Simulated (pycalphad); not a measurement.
**Freezing of Ce-Al alloys with rising Al**

Computed with pycalphad from the COST 507 light-alloy database (1999), at 1 atm. The database dates from 1999; later assessments differ in places, in temperatures and in the compounds included. Phase fractions are per mole of atoms.

Scheil-Gulliver runs (no diffusion in the solid, steps of 2 K) beside full equilibrium.

| alloy | liquidus (K) | Scheil, half solid (K) | Scheil, 80 % solid (K) | Scheil, invariant end (K) | liquid left at that end | equilibrium solidus (K) |
|---|---|---|---|---|---|---|
| Ce-2.48Al (at.%) | 1031 | 994 | 896 | 857 | 0.17 | 857 |
| Ce-4.96Al (at.%) | 994 | 934 | at the invariant end | 857 | 0.34 | 857 |
| Ce-9.92Al (at.%) | (withheld) | (withheld) | at the invariant end | 857 | (withheld) | 857 |

Task: Fill in the missing entries.

Result: 
- Ce-9.92Al (at.%), liquidus (K): 934
- Ce-9.92Al (at.%), Scheil, half solid (K): at the invariant end
- Ce-9.92Al (at.%), liquid left at that end: 0.69
